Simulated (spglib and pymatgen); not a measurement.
Space group F-43m (No. 216); a = b = c = 10.911 Å, α = β = γ = 90.00°

```tsv
atom	site	symmetry	x	y	z
Al	4a	-43m	0.0000	0.0000	0.0000
Al	24f	2.mm	0.0000	0.0000	0.3093
Al	24g	2.mm	0.2500	0.2500	0.5591
Cr	16e	.3m	0.3422	0.3422	0.3422
Si	16e	.3m	0.1274	0.1274	0.1274
```

Problem. Compute the powder pattern for Fe Kα radiation (λ = 1.93735 Å).

Solution. Simulated powder pattern, Fe Kα, λ = 1.93735 Å (kinematic, ideal powder, no thermal factors, no anomalous dispersion; the 30 strongest lines at most, above 1 %, up to 2θ = 90°):

```json
[
 {"2θ (°)": "17.69", "I/Imax (%)": "64", "hkl": "(111)"},
 {"2θ (°)": "20.46", "I/Imax (%)": "10", "hkl": "(200)"},
 {"2θ (°)": "34.25", "I/Imax (%)": "19", "hkl": "(311)"},
 {"2θ (°)": "35.82", "I/Imax (%)": "2.4", "hkl": "(222)"},
 {"2θ (°)": "45.53", "I/Imax (%)": "20", "hkl": "(331)"},
 {"2θ (°)": "46.79", "I/Imax (%)": "9.6", "hkl": "(420)"},
 {"2θ (°)": "51.56", "I/Imax (%)": "34", "hkl": "(422)"},
 {"2θ (°)": "54.94", "I/Imax (%)": "100", "hkl": "(511)+(333)"},
 {"2θ (°)": "60.29", "I/Imax (%)": "38", "hkl": "(440)"},
 {"2θ (°)": "63.37", "I/Imax (%)": "7.0", "hkl": "(531)"},
 {"2θ (°)": "64.37", "I/Imax (%)": "12", "hkl": "(600)+(442)"},
 {"2θ (°)": "72.16", "I/Imax (%)": "2.3", "hkl": "(622)"},
 {"2θ (°)": "75.92", "I/Imax (%)": "2.2", "hkl": "(444)"},
 {"2θ (°)": "78.70", "I/Imax (%)": "4.3", "hkl": "(551)+(711)"},
 {"2θ (°)": "79.61", "I/Imax (%)": "3.4", "hkl": "(640)"},
 {"2θ (°)": "83.27", "I/Imax (%)": "3.4", "hkl": "(642)"},
 {"2θ (°)": "85.99", "I/Imax (%)": "12", "hkl": "(731)+(553)"}
]
```

Structure: Materials Project mp-505572, relaxed with DFT. By spglib and pymatgen, symprec 0.01 Å.
